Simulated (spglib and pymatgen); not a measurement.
Space group Pnma (No. 62); a = 11.543 Å, b = 3.955 Å, c = 14.246 Å, α = β = γ = 90.00°

| atom | site | symmetry | x | y | z |
|---|---|---|---|---|---|
| Yb | 4c | .m. | 0.2349 | 0.7500 | 0.1510 |
| Sb | 4c | .m. | 0.0677 | 0.2500 | 0.3903 |
| Sb | 4c | .m. | 0.1145 | 0.2500 | 0.9110 |
| S | 4c | .m. | 0.3125 | 0.2500 | 0.0132 |
| S | 4c | .m. | 0.2539 | 0.2500 | 0.2983 |
| S | 4c | .m. | 0.0557 | 0.2500 | 0.0901 |
| S | 4c | .m. | 0.0179 | 0.2500 | 0.7087 |

Task: List the spots of the zero-order Laue zone for the beam along [1 -1 0].

Result: one of each Friedel pair, out to 0.55 1/Å (kinematic intensities, thin crystal, no double diffraction; above 0.5 % of the strongest):

```csv
hkl,g (1/Å),d (Å),I (%)
002,0.140,7.123,0.8
004,0.281,3.561,100
112,0.302,3.312,30
1 1 -2,0.302,3.312,30
113,0.340,2.939,93
1 1 -3,0.340,2.939,93
114,0.388,2.580,20
1 1 -4,0.388,2.580,20
006,0.421,2.374,5.6
115,0.441,2.267,4.7
1 1 -5,0.441,2.267,4.7
116,0.499,2.005,20
1 1 -6,0.499,2.005,20
220,0.535,1.871,0.9
222,0.553,1.809,1.3
2 2 -2,0.553,1.809,1.3
```

The structure is the DFT-relaxed one (GGA, GGA+U or r2SCAN) of Materials Project entry mp-1194386. Worked out with spglib and pymatgen to 0.01 Å.
